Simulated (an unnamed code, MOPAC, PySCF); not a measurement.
Bond stretch in NH, triplet. Each curve is given relative to its own lowest point between 0.84 and 1.29 Å, where full CI is lowest.

| R / Å | A | B | C | D |
|---|---|---|---|---|
| 0.74 | 128.9 | 126.8 | 134.8 | 62.6 |
| 0.79 | 78.5 | 76.9 | 82.4 | 36.2 |
| 0.84 | 44.4 | 43.2 | 47.0 | 17.9 |
| 0.88 | 25.9 | 25.0 | 27.7 | 8.3 |
| 0.93 | 11.0 | 10.4 | 12.1 | 1.7 |
| 0.97 | 4.2 | 3.8 | 4.8 | 0.0 |
| 1.00 | 1.3 | 1.2 | 1.7 | 0.5 |
| 1.04 | 0.0 | 0.0 | 0.0 | 3.1 |
| 1.06 | 0.2 | 0.3 | 0.1 | 5.1 |
| 1.11 | 2.6 | 2.9 | 2.2 | 11.7 |
| 1.15 | 6.1 | 6.5 | 5.5 | 18.3 |
| 1.22 | 14.5 | 15.0 | 13.7 | 31.1 |
| 1.29 | 24.5 | 25.3 | 23.9 | 44.6 |
| 1.37 | 37.0 | 37.8 | 36.6 | 59.8 |
| 1.50 | 56.9 | 58.0 | 57.8 | 82.5 |
| 1.63 | 74.7 | 76.0 | 77.5 | 101.1 |
| 1.80 | 93.0 | 94.7 | 97.9 | 119.6 |
| 2.01 | 107.5 | 109.9 | 113.8 | 135.0 |
| 2.24 | 115.8 | 118.7 | 123.3 | 142.3 |
| 2.55 | 120.3 | 123.6 | 129.3 | 144.9 |
| 2.97 | 122.1 | 125.6 | 132.6 | 145.9 |
| 3.44 | 122.6 | 126.2 | 133.8 | 146.1 |

Energies in mEh.

### Question
Which curve belongs to which method? The methods are full CI/cc-pVTZ, frozen core in the unnamed code; SC NEVPT2 on CASSCF(6,5)/cc-pVTZ, frozen core run with the unnamed code; PM3, unrestricted, heats of formation (MOPAC); unrestricted B3LYP/6-31G*, spherical d in PySCF.

### Answer
A is NEVPT2; B is FCI; C is UKS-B3LYP/6-31G*; D is PM3.

The unrestricted determinant behind UKS-B3LYP/6-31G* is spin-contaminated at 1.63 to 3.44 Å (<S²> up to 3.0, against 2.00 for a pure triplet).
